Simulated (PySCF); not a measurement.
Gas-phase reaction: C3H4 (propyne) + C3H8 → 2 C3H6 (propylene)

Computed with PySCF and rigid-rotor harmonic-oscillator thermochemistry at 1 bar. The comparison is the NASA 1993 polynomial table, which mixes measured and estimated data. † marks an energy on the PBE0/def2-TZVP geometry and frequencies; other levels use their own. MP2 and CCSD(T) freeze the core. 6-31G* has spherical d functions here. All species are closed-shell singlets. B3LYP is the form with VWN-RPA correlation. MP2 isn't extrapolated to the basis-set limit; its ΔH°(298 K) is -24.9 kJ in def2-SVP and -27.1 kJ in def2-TZVPP. CCSD(T) isn't extrapolated to the basis-set limit; its ΔH°(298 K) is -40.9 kJ in def2-SVP and -41.0 kJ in def2-TZVPP. The harmonic model lacks anharmonicity and excited electronic states, which grow with temperature; levels with a mode under 35 cm⁻¹ are left out. Internal rotation in C3H8, C3H6 (propylene) is treated as a harmonic vibration of one conformer, which makes the entropy rough.

| level | ΔH°(298 K), kJ | minus table | ΔG°(1400 K), kJ |
|---|---|---|---|
| table | -40.4 | - | -56.5 |
| B3LYP/6-31G* | -46.2 | -5.8 | -62.3 |
| CCSD(T)/def2-TZVPP† | -41.0 | -0.6 | -58.7 |
| HF/6-31G* | -39.3 | 1.1 | -59.4 |
| M06-2X/def2-TZVP† | -36.2 | 4.2 | -53.9 |
| MP2/def2-SVP† | -24.9 | 15.5 | -42.6 |
| PBE0/def2-QZVP† | -45.8 | -5.4 | -63.4 |
| PBE0/def2-SVP† | -46.5 | -6.1 | -64.2 |
| PBE0/def2-TZVP | -45.5 | -5.1 | -63.2 |
| LDA/def2-TZVP† | -47.3 | -6.9 | -65.0 |
